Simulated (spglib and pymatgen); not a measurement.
A powder of Mn₃SiNi₂ is cubic.

Simulated powder pattern, Cu Kα, λ = 1.54184 Å (kinematic, ideal powder, no thermal factors, no anomalous dispersion; the 18 strongest lines at most, above 1 %, up to 2θ = 90°):

```json
[
 {"2θ (°)": "14.35", "I/Imax (%)": "4.8"},
 {"2θ (°)": "27.68", "I/Imax (%)": "1.8"},
 {"2θ (°)": "28.94", "I/Imax (%)": "12"},
 {"2θ (°)": "36.65", "I/Imax (%)": "2.8"},
 {"2θ (°)": "41.39", "I/Imax (%)": "31"},
 {"2θ (°)": "44.02", "I/Imax (%)": "100"},
 {"2θ (°)": "48.16", "I/Imax (%)": "19"},
 {"2θ (°)": "50.52", "I/Imax (%)": "1.8"},
 {"2θ (°)": "51.29", "I/Imax (%)": "11"},
 {"2θ (°)": "62.01", "I/Imax (%)": "4.2"},
 {"2θ (°)": "65.33", "I/Imax (%)": "1.7"},
 {"2θ (°)": "67.29", "I/Imax (%)": "6.1"},
 {"2θ (°)": "72.37", "I/Imax (%)": "1.4"},
 {"2θ (°)": "75.47", "I/Imax (%)": "27"},
 {"2θ (°)": "77.31", "I/Imax (%)": "6.5"},
 {"2θ (°)": "82.16", "I/Imax (%)": "2.6"},
 {"2θ (°)": "82.76", "I/Imax (%)": "6.2"}
]
```

Index the lines and give the lattice centring and cell parameters.

With 1/d² = (h² + k² + l²)/a², the values of sin²θ stand in the ratios 3 : 11 : 12 : 19 : 24 : 27 : 32 : 35 : 36 : 51 : 56 : 59 : 67 : 72 : 75 : 83 : 84. Centring F, a = b = c = 10.688 Å, α = β = γ = 90.00°. Lines: 14.35° (111), 27.68° (311), 28.94° (222), 36.65° (331), 41.39° (422), 44.02° (511)+(333), 48.16° (440), 50.52° (531), 51.29° (442), 62.01° (711)+(551), 65.33° (642), 67.29° (731)+(553), 72.37° (733), 75.47° (660)+(822), 77.31° (555), 82.16° (753)+(911), 82.76° (842). The structure behind the pattern has space group Fd-3m, origin choice 1 (No. 227); the lines alone need not fix it.

Structure: Materials Project mp-669554, relaxed with DFT. Analysis: spglib and pymatgen, 0.01 Å.
